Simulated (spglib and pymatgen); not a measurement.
Space group Pnma (No. 62); a = 14.9068 Å, b = 8.2499 Å, c = 8.2375 Å, α = β = γ = 90.00°

```
atom  site  symmetry       x       y       z
----  ----  --------  ------  ------  ------
Na      4c       .m.  0.3476  0.2500  0.0532
Al      4c       .m.  0.1019  0.2500  0.3043
I       4c       .m.  0.4647  0.2500  0.3770
I       4c       .m.  0.0516  0.2500  0.5999
I       8d         1  0.2011  0.0036  0.2433
```

**Question.** List all atoms of the conventional cell.

**Answer.** 24 atoms, in fractional coordinates:

```tsv
atom	x	y	z
Na	0.1524	0.7500	0.5532
Na	0.3476	0.2500	0.0532
Na	0.6524	0.7500	0.9468
Na	0.8476	0.2500	0.4468
Al	0.1019	0.2500	0.3043
Al	0.3981	0.7500	0.8043
Al	0.6019	0.2500	0.1957
Al	0.8981	0.7500	0.6957
I	0.0353	0.7500	0.8770
I	0.4647	0.2500	0.3770
I	0.5353	0.7500	0.6230
I	0.9647	0.2500	0.1230
I	0.0516	0.2500	0.5999
I	0.4484	0.7500	0.0999
I	0.5516	0.2500	0.9001
I	0.9484	0.7500	0.4001
I	0.2011	0.0036	0.2433
I	0.2011	0.4964	0.2433
I	0.2989	0.5036	0.7433
I	0.2989	0.9964	0.7433
I	0.7011	0.0036	0.2567
I	0.7011	0.4964	0.2567
I	0.7989	0.5036	0.7567
I	0.7989	0.9964	0.7567
```

Structure: Materials Project mp-29395, relaxed with DFT. (spglib and pymatgen; tolerance 0.01 Å.)
